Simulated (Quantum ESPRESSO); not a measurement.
## Habitual settings against a tight run: SiTc (P1, 8 atoms in the cell)

Self-consistent single point.

```
CELL_PARAMETERS angstrom
      4.74610     0.00000     0.00000
      0.00000     4.74610     0.00000
      0.00000     0.00000     4.74610
ATOMIC_POSITIONS crystal
  Si 0.62832 0.14673 0.36056
  Si 0.85169 0.83099 0.84511
  Si 0.16217 0.34374 0.66914
  Si 0.34603 0.66331 0.16311
  Tc 0.36745 0.85465 0.63308
  Tc 0.14034 0.15168 0.13559
  Tc 0.86438 0.63993 0.34547
  Tc 0.63961 0.36897 0.84794
```

Level of theory: PBEsol, GBRV 1.5 ultrasoft (PBESOL) pseudopotentials (plane waves; Quantum ESPRESSO 7.5).

Base settings: ecutwfc = 40 Ry; ecutrho = 320 Ry; occupations = smearing; smearing = mp; degauss = 0.0073499 Ry; potentials = {Si: si_pbesol_v1.uspp.F.UPF, Tc: tc_pbesol_v1.uspp.F.UPF}; K_POINTS = automatic 4 4 4 0 0 0; conv_thr = 1e-10 Ry.

Tight run (finer mesh or higher cutoff; not a proven limit): ecutwfc: 40 Ry → 56 Ry; ecutrho: 320 Ry → 448 Ry; conv_thr: 1e-10 Ry → 7.3e-11 Ry; K_POINTS: automatic 4 4 4 0 0 0 → automatic 6 6 6 0 0 0. It gave Fermi level (on the code's own zero) 17.79 eV; pressure -2.23 GPa; largest force (vector length) 2.677 eV/Å.

Quick runs, as changes from the base:
- A: the base itself
- B: ecutwfc: 40 Ry → 28 Ry; ecutrho: 320 Ry → 224 Ry; K_POINTS: automatic 4 4 4 0 0 0 → automatic 4 4 4 1 1 1
- C: smearing: mp → cold; degauss: 0.0073499 Ry → 0.036749 Ry
- D: ecutwfc: 40 Ry → 24 Ry; ecutrho: 320 Ry → 192 Ry; K_POINTS: automatic 4 4 4 0 0 0 → automatic 3 3 3 1 1 1

Energies are extrapolated to zero smearing width, which holds to low order in the width alone (under cold and Methfessel-Paxton smearing the free energy itself is taken).

The count of work is k-points × plane waves × bands × iterations; it is no time. Core times come from one kind of shared machine and are given to one figure; runs under 30 s give none.

The starting cell comes from a database of computed structures (which also holds hypothetical and non-ambient phases and stackings), without a prior relaxation at this level. Its atoms were displaced at random from the sites of space group no. 198. Spin polarisation is off. In the base run, forces exceed 1 eV/Å. Without a gap this mesh is coarse (it stands for a supercell whose shortest vector is 19 Å).

| run | energy less tight (meV/atom) | pressure less tight (GPa) | largest miss in a force vector (eV/Å) | count of work / tight | core time / tight (rough) |
|---|---|---|---|---|---|
| A | 5.4 | 0.16 | 0.051 | 0.19 | 0.2 |
| B | 31.0 | 0.33 | 0.049 | 0.10 | 0.1 |
| C | 9.4 | 0.13 | 0.070 | 0.19 | 0.2 |
| D | 59.4 | -3.24 | 0.100 | 0.036 | 0.05 |

Among the runs at the tight run's level, the energy misses run from 5.4 to 59.4 meV/atom.

Left out of this page: 2 runs of the series outside the window shown, repeating another row's setting, or not comparable.
